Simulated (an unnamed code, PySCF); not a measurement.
Molecule: C2H2ClF3, net charge 0, singlet state. 
Coordinates optimised at B3LYP-D3(BJ)/def2-TZVP (unnamed code):
```xyz
8

C     -0.7468    -0.5363    -0.3693
C      0.7252    -0.2391    -0.1612
F      1.0808     0.9542    -0.6575
F      1.4501    -1.1814    -0.8035
F      1.0751    -0.2701     1.1323
Cl    -1.7884     0.6567     0.4435
H     -0.9630    -1.5209     0.0362
H     -0.9583    -0.5146    -1.4348
```

Property: vertical ionisation energy (to the doublet state of charge +1; each state is the SCF solution reached for its spin), in eV. Correlated levels leave the core frozen unless marked. UHF or UKS for open shells. No spin-orbit coupling. Non-relativistic. 

```csv
level,program,vertical ionisation energy (eV)
HF/aug-cc-pV(D+d)Z,unnamed code,11.00
SVWN5/def2-TZVPD,unnamed code,11.65
PBE/def2-TZVPD,unnamed code,11.43
r2SCAN/def2-TZVPD,unnamed code,11.63
PBE0/def2-TZVPD,unnamed code,11.82
CAM-B3LYP/def2-TZVPD,unnamed code,11.95
wB97M-V/def2-TZVPD,unnamed code,11.93
wB97X-V/def2-TZVPD,unnamed code,11.95
B2PLYP/def2-TZVPD,unnamed code,11.88
MP2/aug-cc-pV(D+d)Z,unnamed code,11.97
RI-MP2/aug-cc-pV(Q+d)Z,unnamed code,12.18
SCS-MP2/aug-cc-pV(D+d)Z,unnamed code,11.91
CCSD/aug-cc-pV(D+d)Z,unnamed code,11.80
CCSD(T)/aug-cc-pV(D+d)Z,unnamed code,11.81
```

For comparison, minus the highest occupied orbital energy (PySCF): 12.65 eV at HF/def2-TZVPD, 10.60 eV at M06-2X/def2-TZVPD, 8.42 eV at TPSSh/def2-TZVPD.
